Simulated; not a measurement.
CuSb, closed-shell singlet (lowest of 2S+1 = 1, 3, 5 at CCSD(T)/def2-TZVPP on PBE0 minima; our sources give no spin for the ground state, which may be another), most abundant isotopes (62.9296 and 120.9038 u). Constants from fifth-degree fits in 1/R to seven points on the lowest solution found; no spin–orbit coupling, no relativity up to Kr; ω_e x_e and α_e move by some per cent with the fit.

Correlated levels freeze the inner cores; with def2 sets outer-core shells near the valence are correlated too. CBS: X⁻³ extrapolation of the correlation energy, Hartree–Fock from the larger set.

The values were computed with an electronic-structure code (Gaussian basis) for Hartree–Fock, density functionals and correlated methods. Values without a source in brackets are computed. In def2 rows elements past Kr take small-core potentials, without spin–orbit coupling.

```json
[
 {"level": "PBE/def2-TZVPP", "r_e (Å)": "2.3966", "ω_e (cm⁻¹)": "245.4", "ω_e x_e (cm⁻¹)": "0.729", "α_e (cm⁻¹)": "0.000290"},
 {"level": "CCSD(T)/CBS(def2-TZVPP, def2-QZVPP)", "r_e (Å)": "2.3848", "ω_e (cm⁻¹)": "236.9", "ω_e x_e (cm⁻¹)": "0.609", "α_e (cm⁻¹)": "0.000295"}
]
```

Problem. Derive the rotational constants, the centrifugal constant, the fundamental, the zero-point energy and the force constant.

Solution. 
μ = 41.38763 u.
- PBE/def2-TZVPP: B_e = 16.8576/(μ r_e²) = 0.070916 cm⁻¹; B₀ = B_e − α_e/2 = 0.070771 cm⁻¹; D = 4B_e³/ω_e² = 2.37e-08 cm⁻¹; fundamental ω_e − 2ω_e x_e = 244 cm⁻¹; zero-point energy ω_e/2 − ω_e x_e/4 = 123 cm⁻¹; k = μ(2πcω_e)² = 147 N/m; the line J = 1 ← 0 at 2B₀ = 4.243 GHz
- CCSD(T)/CBS(def2-TZVPP, def2-QZVPP): B_e = 16.8576/(μ r_e²) = 0.071619 cm⁻¹; B₀ = B_e − α_e/2 = 0.071471 cm⁻¹; D = 4B_e³/ω_e² = 2.62e-08 cm⁻¹; fundamental ω_e − 2ω_e x_e = 236 cm⁻¹; zero-point energy ω_e/2 − ω_e x_e/4 = 118 cm⁻¹; k = μ(2πcω_e)² = 137 N/m; the line J = 1 ← 0 at 2B₀ = 4.285 GHz

Doubts at one or more of the structures used: a restricted determinant that unrestricted orbitals would lower (CCSD(T)/CBS(def2-TZVPP, def2-QZVPP)).

The program is a quantum-chemistry and plane-wave code.
